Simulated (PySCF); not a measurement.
Gas-phase reaction: 3 Si₂H₅ = Si + 5 SiH₃

Method: PySCF energies plus ideal-gas RRHO corrections (1 bar). † marks an energy on the PBE0/def2-TZVP geometry and frequencies; other levels use their own. MP2 and CCSD(T) freeze the core. 6-31G* has spherical d functions here. Open shells (unrestricted): Si₂H₅ (multiplicity 2), Si (multiplicity 3, electronic degeneracy 9), SiH₃ (multiplicity 2). Spin-orbit splitting is ignored; it lowers the true energy and changes the entropy of Si. B3LYP is the form with VWN-RPA correlation. Si₂H₅: computed as isolated molecules; such fragments, hydroxides, amides, oligomers or adducts are transient or little studied in the gas. MP2 isn't extrapolated to the basis-set limit; its ΔH°(298 K) is 679.8 kJ in def2-SVP and 727.6 kJ in def2-TZVPP. CCSD(T) isn't extrapolated to the basis-set limit; its ΔH°(298 K) is 672.7 kJ in def2-SVP and 724.0 kJ in def2-TZVPP. The harmonic model lacks anharmonicity and excited electronic states, which grow with temperature; levels with a mode under 35 cm⁻¹ are left out. Internal rotation in Si₂H₅ is treated as a harmonic vibration of one conformer, which makes the entropy rough.

| level | ΔE electronic, kJ | ΔH°(298 K), kJ | ΔS°(298 K), J/K | ΔG°(600 K), kJ |
|---|---|---|---|---|
| B3LYP/def2-TZVP† | 727 | 706 | 378 | 482 |
| CCSD(T)/def2-SVP† | 693 | 673 | 378 | 448 |
| HF/6-31G* | 549 | 526 | 385 | 297 |
| HF/def2-TZVP† | 547 | 527 | 378 | 302 |
| MP2/def2-SVP† | 700 | 680 | 378 | 455 |
| PBE/def2-TZVP† | 773 | 753 | 378 | 528 |
| PBE0/def2-QZVP† | 772 | 752 | 378 | 527 |
ΔH° is lowest at HF/6-31G* and highest at PBE/def2-TZVP†. No reference value is set beside these.
